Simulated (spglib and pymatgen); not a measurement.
# Yb₅Ge₃ in P6₃/mcm

Space group P6₃/mcm (No. 193); a = b = 8.823 Å, c = 6.482 Å, α = β = 90.00°, γ = 120.00°

```csv
atom,site,symmetry,x,y,z
Yb,4d,3.2,0.3333,0.6667,0.0000
Yb,6g,m2m,0.2761,0.2761,0.7500
Ge,6g,m2m,0.3842,0.3842,0.2500
```

Q: Do the factor-group analysis of the Γ-point phonons.

A: Point group 6/mmm, 16 atoms in the primitive cell, 48 modes. Γ = 2A1g + 3A2g + B1g + 2B2g + 3E1g + 5E2g + 3A2u + 3B1u + 2B2u + 5E1u + 3E2u. Acoustic: A2u + E1u. IR active: 2A2u + 4E1u. Raman active: 2A1g + 3E1g + 5E2g. Silent: 3A2g + B1g + 2B2g + 3B1u + 2B2u + 3E2u. (Labels as in phonopy's character tables, standard setting.)

Coordinates from mp-11595 of the Materials Project (computed, not measured). Analysis: spglib and pymatgen, 0.01 Å.
